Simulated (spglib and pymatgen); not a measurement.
```
CePPd
1.0
    4.23895     0.00000     0.00000
   -2.11947     3.67104     0.00000
    0.00000     0.00000     7.89671
Ce P Pd
2 2 2
Direct
  0.00000   0.00000   0.50000
  0.00000   0.00000   0.00000
  0.33333   0.66667   0.75000
  0.66667   0.33333   0.25000
  0.33333   0.66667   0.25000
  0.66667   0.33333   0.75000
```

Q: Give the reciprocal lattice vectors (with 2π) and the volume of the Brillouin zone.

A: rows in 1/Å:
```
1.4823  0.8558  0.0000
0.0000  1.7116  0.0000
0.0000  0.0000  0.7957
```

Zone volume 2.019 Å⁻³.

Q: Reduce the Γ-centred 12×12×4 Monkhorst–Pack mesh by symmetry and time reversal: how many points are left?

A: 57 of 576.

Q: Give a standard band path and its points in this reciprocal basis.

A: Several could match; the one computed here: the path of Hinuma et al. (seekpath, lattice type hP2): Γ–M, M–K, K–Γ, Γ–A, A–L, L–H, H–A, L–M, H–K.

```json
[
 {"point": "Γ", "k1": "0.0000", "k2": "0.0000", "k3": "0.0000"},
 {"point": "M", "k1": "0.5000", "k2": "0.0000", "k3": "0.0000"},
 {"point": "K", "k1": "0.3333", "k2": "0.3333", "k3": "0.0000"},
 {"point": "A", "k1": "0.0000", "k2": "0.0000", "k3": "0.5000"},
 {"point": "L", "k1": "0.5000", "k2": "0.0000", "k3": "0.5000"},
 {"point": "H", "k1": "0.3333", "k2": "0.3333", "k3": "0.5000"}
]
```

The structure is the DFT-relaxed one (GGA, GGA+U or r2SCAN) of Materials Project entry mp-7003. Analysis: spglib and pymatgen, 0.01 Å.
